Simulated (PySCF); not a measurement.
Gas-phase reaction: CuCl + 2 HF ⇌ CuH + HCl + F₂

Method: PySCF energies plus ideal-gas RRHO corrections (1 bar). † marks an energy on the PBE0/def2-TZVP geometry and frequencies; other levels use their own. 6-31G* has spherical d functions here. All species are closed-shell singlets. B3LYP is the form with VWN-RPA correlation. Cu: all electrons, no relativistic terms.

```csv
level,"ΔH°(298 K), kJ"
B3LYP/def2-TZVP†,___
HF/6-31G*,___
PBE0/def2-SVP†,609
PBE0/def2-TZVP,629
r2SCAN/def2-TZVP†,613
```

Question: Some entries are withheld; supply them.

Answer: 
- B3LYP/def2-TZVP†, ΔH°(298 K), kJ: 611
- HF/6-31G*, ΔH°(298 K), kJ: 697
